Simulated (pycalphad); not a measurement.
Computed with pycalphad from the COST 507 light-alloy database (1999), at 1 atm. These are 1990s assessments: newer ones move some temperatures and phases. Phase fractions are per mole of atoms. Diffusion is slow at the low end, where real alloys seldom reach equilibrium.

**Question.** Give the equilibrium state of Zr-5.55Sn (at.%) at 1050 K.

**Answer.** HCP_A3, fraction 0.821, with 2.4 Sn at.%; SNZR4, fraction 0.179, with 20.0 Sn at.%.

**Question.** Give the equilibrium state of Zr-5.55Sn (at.%) at 1300 K.

**Answer.** 
```
T = 1300.00 K, P = 101325 Pa, N = 1 mol of atoms
G = -92657 J/mol, H = 24304 J/mol, S = 89.97 J/(mol K)  (SER reference)
chemical potentials (J/mol): Zr -78384, Sn -335565
phase             fraction      x(Zr)      x(Sn)
BCC_A2              0.9003     0.9605     0.0395
SNZR4               0.0997     0.8000     0.2000
```

Database names, with the compositions (at.%) that they take in these runs: SNZR4: Zr 80 Sn 20. BCC_A2 is bcc; HCP_A3 is hcp.
